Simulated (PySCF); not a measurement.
Gas-phase reaction: 4 SiHCl2 + SiH4 = 5 SiHCl + 3 HCl

Energies from PySCF, thermal terms from the rigid-rotor harmonic-oscillator model, ideal gas at 1 bar. † marks an energy on the PBE0/def2-TZVP geometry and frequencies; other levels use their own. MP2 and CCSD(T) freeze the core. Open shells (unrestricted): SiHCl2 (multiplicity 2); the rest are closed-shell singlets. SiHCl2, SiHCl: computed as isolated molecules; such fragments, hydroxides, amides, oligomers or adducts are transient or little studied in the gas. MP2 isn't extrapolated to the basis-set limit. CCSD(T) isn't extrapolated to the basis-set limit.

```json
[
 {"level": "CCSD(T)/def2-SVP†", "ΔH°(298 K), kJ": "523"},
 {"level": "HF/def2-TZVP†", "ΔH°(298 K), kJ": "709"},
 {"level": "M06-2X/def2-TZVP†", "ΔH°(298 K), kJ": "611"},
 {"level": "MP2/def2-SVP†", "ΔH°(298 K), kJ": "622"},
 {"level": "MP2/def2-TZVPP†", "ΔH°(298 K), kJ": "(withheld)"},
 {"level": "PBE/def2-TZVP†", "ΔH°(298 K), kJ": "612"},
 {"level": "PBE0/def2-SVP†", "ΔH°(298 K), kJ": "644"},
 {"level": "PBE0/def2-TZVP", "ΔH°(298 K), kJ": "(withheld)"},
 {"level": "r2SCAN/def2-TZVP†", "ΔH°(298 K), kJ": "(withheld)"},
 {"level": "ωB97M-V/def2-TZVP†", "ΔH°(298 K), kJ": "552"},
 {"level": "ωB97X-V/def2-TZVP†", "ΔH°(298 K), kJ": "(withheld)"}
]
```

Q: Fill in the missing entries.

A: 
- MP2/def2-TZVPP†, ΔH°(298 K), kJ: 645
- PBE0/def2-TZVP, ΔH°(298 K), kJ: 659
- r2SCAN/def2-TZVP†, ΔH°(298 K), kJ: 736
- ωB97X-V/def2-TZVP†, ΔH°(298 K), kJ: 636
